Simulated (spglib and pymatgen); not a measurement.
Space group Fm-3m (No. 225); a = b = c = 5.7512 Å, α = β = γ = 90.00°

| atom | site | symmetry | x | y | z |
|---|---|---|---|---|---|
| Fe | 4b | m-3m | 0.5000 | 0.5000 | 0.5000 |
| Fe | 8c | -43m | 0.2500 | 0.2500 | 0.2500 |
| Ge | 4a | m-3m | 0.0000 | 0.0000 | 0.0000 |

**Question.** Describe the stacking of atomic layers parallel to (111) and the surface mesh of an ideal cut.

**Answer.** Surface mesh 4.067 Å × 4.067 Å, angle 120.0°, area 14.32 Å². The stacking repeats (up to a lateral shift) every 3.320 Å. Layers (atoms within 0.1 Å grouped), per mesh:

```csv
layer,height (Å),atoms,gap to next (Å)
1,0.00,Ge,0.83
2,0.83,Fe,0.83
3,1.66,Fe,0.83
4,2.49,Fe,0.83
```

Coordinates from mp-20711 of the Materials Project (computed, not measured). By spglib and pymatgen, symprec 0.01 Å.
